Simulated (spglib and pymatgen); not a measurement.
**Zr$_{2}$V$_{3}$Fe: one structure**

Space group R-3m, hexagonal axes (No. 166); a = b = 5.2661 Å, c = 12.1112 Å, α = β = 90.00°, γ = 120.00°

| atom | site | symmetry | x | y | z |
|---|---|---|---|---|---|
| Zr | 6c | 3m | 0.0000 | 0.0000 | 0.3741 |
| V | 9d | .2/m | 0.5000 | 0.5000 | 0.5000 |
| Fe | 3a | -3m | 0.0000 | 0.0000 | 0.0000 |

Problem. Which lines does a powder of this crystal give with Cu Kα radiation (λ = 1.54184 Å)?

Solution. Simulated powder pattern, Cu Kα, λ = 1.54184 Å (kinematic, ideal powder, no thermal factors, no anomalous dispersion; the 30 strongest lines at most, above 1 %, up to 2θ = 90°):

| 2θ (°) | d (Å) | I/Imax (%) | hkl |
|---|---|---|---|
| 20.81 | 4.268 | 1.7 | (1 0 -1 1) |
| 22.02 | 4.037 | 2.1 | (0003) |
| 34.05 | 2.633 | 54 | (1 1 -2 0) |
| 35.59 | 2.522 | 39 | (1 0 -1 4) |
| 40.24 | 2.241 | 44 | (0 2 -2 1) |
| 40.92 | 2.205 | 100 | (1 1 -2 3) |
| 42.25 | 2.139 | 43 | (0 1 -1 5) |
| 42.35 | 2.134 | 33 | (2 0 -2 2) |
| 44.91 | 2.019 | 9.8 | (0006) |
| 60.94 | 1.520 | 9.8 | (3 0 -3 0) |
| 61.95 | 1.498 | 15 | (2 1 -3 4) |
| 64.90 | 1.437 | 8.1 | (0 1 -1 8) |
| 65.62 | 1.423 | 23 | (3 0 -3 3)+(0 3 -3 3) |
| 66.59 | 1.404 | 21 | (1 2 -3 5) |
| 68.02 | 1.378 | 8.9 | (0 2 -2 7) |
| 69.90 | 1.346 | 2.5 | (0009) |
| 71.69 | 1.317 | 23 | (2 2 -4 0) |
| 75.36 | 1.261 | 20 | (2 0 -2 8) |
| 82.68 | 1.167 | 6.8 | (1 3 -4 4) |
| 85.33 | 1.137 | 7.7 | (1 2 -3 8) |
| 85.55 | 1.135 | 4.5 | (4 0 -4 1) |
| 86.88 | 1.121 | 10.0 | (3 1 -4 5) |
| 86.95 | 1.120 | 3.3 | (0 4 -4 2) |
| 88.71 | 1.103 | 6.9 | (2 2 -4 6) |

Coordinates from mp-1215479 of the Materials Project (computed, not measured). By spglib and pymatgen, symprec 0.01 Å.
